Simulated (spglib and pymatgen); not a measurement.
# La(Ge2Rh3)2: one structure

A powder of La(Ge2Rh3)2 is hexagonal.

Simulated powder pattern, Fe Kα, λ = 1.93735 Å (kinematic, ideal powder, no thermal factors, no anomalous dispersion; the 18 strongest lines at most, above 1 %, up to 2θ = 90°):

```tsv
2θ (°)	I/Imax (%)
17.93	5.0
34.18	3.0
36.32	4.4
43.11	22
47.04	100
48.70	33
55.74	9.3
57.60	38
59.79	25
63.98	13
65.34	23
72.00	1.2
75.85	8.1
77.12	1.6
80.60	16
84.33	4.5
85.57	4.1
86.21	5.5
```

Question: Assign Miller indices and find the cell.

Answer: Centring P, a = 7.1778 Å, b = 7.1778 Å, c = 3.8872 Å, α = 90.00°, β = 90.00°, γ = 120.00°. Lines: 17.93° (1 0 -1 0), 34.18° (1 0 -1 1), 36.32° (2 0 -2 0), 43.11° (1 1 -2 1), 47.04° (2 0 -2 1), 48.70° (2 1 -3 0), 55.74° (3 0 -3 0), 57.60° (2 1 -3 1), 59.79° (0002), 63.98° (3 0 -3 1), 65.34° (2 2 -4 0), 72.00° (2 0 -2 2), 75.85° (3 1 -4 1), 77.12° (4 0 -4 0), 80.60° (2 1 -3 2), 84.33° (4 0 -4 1), 85.57° (3 2 -5 0), 86.21° (3 0 -3 2). The structure behind the pattern has space group P-6m2 (No. 187); the lines alone need not fix it.

Structure: Materials Project mp-1095552, relaxed with DFT. (spglib and pymatgen; tolerance 0.01 Å.)
